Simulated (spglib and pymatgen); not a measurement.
Space group Pnma (No. 62); a = 10.2483 Å, b = 7.0302 Å, c = 5.6940 Å, α = β = γ = 90.00°

| atom | site | symmetry | x | y | z |
|---|---|---|---|---|---|
| Cr | 4c | .m. | 0.1825 | 0.7500 | 0.4594 |
| Ag | 4a | -1 | 0.0000 | 0.0000 | 0.0000 |
| Ag | 4c | .m. | 0.1444 | 0.2500 | 0.4804 |
| O | 4c | .m. | 0.1546 | 0.2500 | 0.8987 |
| O | 4c | .m. | 0.3449 | 0.2500 | 0.2485 |
| O | 8d | 1 | 0.1139 | 0.5553 | 0.3394 |

List all atoms of the conventional cell.

28 atoms, in fractional coordinates:

```tsv
atom	x	y	z
Cr	0.1825	0.7500	0.4594
Cr	0.3175	0.2500	0.9594
Cr	0.6825	0.7500	0.0406
Cr	0.8175	0.2500	0.5406
Ag	0.0000	0.0000	0.0000
Ag	0.0000	0.5000	0.0000
Ag	0.5000	0.0000	0.5000
Ag	0.5000	0.5000	0.5000
Ag	0.1444	0.2500	0.4804
Ag	0.3556	0.7500	0.9804
Ag	0.6444	0.2500	0.0196
Ag	0.8556	0.7500	0.5196
O	0.1546	0.2500	0.8987
O	0.3454	0.7500	0.3987
O	0.6546	0.2500	0.6013
O	0.8454	0.7500	0.1013
O	0.1551	0.7500	0.7485
O	0.3449	0.2500	0.2485
O	0.6551	0.7500	0.7515
O	0.8449	0.2500	0.2515
O	0.1139	0.5553	0.3394
O	0.1139	0.9447	0.3394
O	0.3861	0.0553	0.8394
O	0.3861	0.4447	0.8394
O	0.6139	0.5553	0.1606
O	0.6139	0.9447	0.1606
O	0.8861	0.0553	0.6606
O	0.8861	0.4447	0.6606
```

Structure: Materials Project mp-542882, relaxed with DFT. Analysis: spglib and pymatgen, 0.01 Å.
